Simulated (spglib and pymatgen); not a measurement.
Space group P-62c (No. 190); a = b = 7.3515 Å, c = 7.4061 Å, α = β = 90.00°, γ = 120.00°

| atom | site | symmetry | x | y | z |
|---|---|---|---|---|---|
| Zr | 6h | m.. | 0.4045 | 0.0189 | 0.2500 |
| Sn | 6g | .2. | 0.2704 | 0.2704 | 0.0000 |
| Ir | 4f | 3.. | 0.3333 | 0.6667 | 0.0385 |
| Ir | 2b | -6.. | 0.0000 | 0.0000 | 0.2500 |

Problem. List all atoms of the conventional cell.

Solution. 18 atoms, in fractional coordinates:

```
atom       x       y       z
----  ------  ------  ------
Zr    0.0189  0.4045  0.7500
Zr    0.3856  0.9811  0.7500
Zr    0.4045  0.0189  0.2500
Zr    0.5955  0.6144  0.7500
Zr    0.6144  0.5955  0.2500
Zr    0.9811  0.3856  0.2500
Sn    0.0000  0.7296  0.0000
Sn    0.0000  0.7296  0.5000
Sn    0.2704  0.2704  0.0000
Sn    0.2704  0.2704  0.5000
Sn    0.7296  0.0000  0.0000
Sn    0.7296  0.0000  0.5000
Ir    0.3333  0.6667  0.0385
Ir    0.3333  0.6667  0.4615
Ir    0.6667  0.3333  0.5385
Ir    0.6667  0.3333  0.9615
Ir    0.0000  0.0000  0.2500
Ir    0.0000  0.0000  0.7500
```

The structure is the DFT-relaxed one (GGA, GGA+U or r2SCAN) of Materials Project entry mp-607139. (spglib and pymatgen; tolerance 0.01 Å.)
